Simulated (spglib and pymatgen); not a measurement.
# Sr2FeRuO6 in Fm-3m

Space group Fm-3m (No. 225); a = b = c = 7.943 Å, α = β = γ = 90.00°

```csv
atom,site,symmetry,x,y,z
Sr,8c,-43m,0.2500,0.2500,0.2500
Fe,4a,m-3m,0.0000,0.0000,0.0000
Ru,4b,m-3m,0.5000,0.5000,0.5000
O,24e,4m.m,0.0000,0.0000,0.2521
```

**Question.** Generate every atomic position in the conventional cell.

**Answer.** 40 atoms, in fractional coordinates:

```
atom       x       y       z
----  ------  ------  ------
Sr    0.2500  0.2500  0.2500
Sr    0.2500  0.2500  0.7500
Sr    0.2500  0.7500  0.2500
Sr    0.2500  0.7500  0.7500
Sr    0.7500  0.2500  0.2500
Sr    0.7500  0.2500  0.7500
Sr    0.7500  0.7500  0.2500
Sr    0.7500  0.7500  0.7500
Fe    0.0000  0.0000  0.0000
Fe    0.0000  0.5000  0.5000
Fe    0.5000  0.0000  0.5000
Fe    0.5000  0.5000  0.0000
Ru    0.0000  0.0000  0.5000
Ru    0.0000  0.5000  0.0000
Ru    0.5000  0.0000  0.0000
Ru    0.5000  0.5000  0.5000
O     0.0000  0.0000  0.2521
O     0.0000  0.0000  0.7479
O     0.0000  0.2479  0.5000
O     0.0000  0.2521  0.0000
O     0.0000  0.5000  0.2479
O     0.0000  0.5000  0.7521
O     0.0000  0.7479  0.0000
O     0.0000  0.7521  0.5000
O     0.2479  0.0000  0.5000
O     0.2479  0.5000  0.0000
O     0.2521  0.0000  0.0000
O     0.2521  0.5000  0.5000
O     0.5000  0.0000  0.2479
O     0.5000  0.0000  0.7521
O     0.5000  0.2479  0.0000
O     0.5000  0.2521  0.5000
O     0.5000  0.5000  0.2521
O     0.5000  0.5000  0.7479
O     0.5000  0.7479  0.5000
O     0.5000  0.7521  0.0000
O     0.7479  0.0000  0.0000
O     0.7479  0.5000  0.5000
O     0.7521  0.0000  0.5000
O     0.7521  0.5000  0.0000
```

Coordinates from mp-1218831 of the Materials Project (computed, not measured). (spglib and pymatgen; tolerance 0.01 Å.)
